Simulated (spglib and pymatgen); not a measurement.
```cif
data_F14Rb6Si2
_chemical_formula_sum 'Rb6 Si2 F14'
_space_group_name_H-M_alt 'P4/mbm'
_space_group_IT_number 127
_space_group_name_Hall '-P 4 2ab'
_cell_length_a 7.89294
_cell_length_b 7.89294
_cell_length_c 5.78949
_cell_angle_alpha 90.000
_cell_angle_beta 90.000
_cell_angle_gamma 90.000
loop_
_atom_site_label
_atom_site_type_symbol
_atom_site_symmetry_multiplicity
_atom_site_Wyckoff_symbol
_atom_site_fract_x
_atom_site_fract_y
_atom_site_fract_z
_atom_site_occupancy
Rb1 Rb 4 h 0.30652 0.19348 0.50000 1
Rb2 Rb 2 a 0.00000 0.00000 0.00000 1
Si1 Si 2 d 0.00000 0.50000 0.00000 1
F1 F 8 k 0.10712 0.39288 0.20891 1
F2 F 2 b 0.50000 0.50000 0.50000 1
F3 F 4 g 0.34786 0.15214 0.00000 1
```

Problem. Decompose the zone-centre vibrations into irreducible representations and say which are IR or Raman active.

Solution. Point group 4/mmm, 22 atoms in the primitive cell, 66 modes. Γ = 4A1g + 3A2g + 3B1g + 4B2g + 5Eg + 3A1u + 7A2u + 5B1u + B2u + 13Eu. Acoustic: A2u + Eu. IR active: 6A2u + 12Eu. Raman active: 4A1g + 3B1g + 4B2g + 5Eg. Silent: 3A2g + 3A1u + 5B1u + B2u. (Labels as in phonopy's character tables, standard setting.)

Problem. Can this crystal be polar, piezoelectric or chiral, and how many independent tensor components has it?

Solution. 
| Item | Value |
|---|---|
| Point group | 4/mmm |
| Centre of inversion | yes |
| Chiral (Sohncke) group | no |
| Spontaneous polarisation | forbidden |
| Dielectric tensor | 2 independent; non-zero ε11, ε22, ε33 |
| Piezoelectric tensor | all zero |
| Elastic tensor | 6 independent; non-zero C11, C12, C13, C22, C23, C33, C44, C55, C66 |

(Cartesian frame: a along x, b in the xy plane; Voigt indices.)

Structure: Materials Project mp-12243, relaxed with DFT. Analysis: spglib and pymatgen, 0.01 Å.
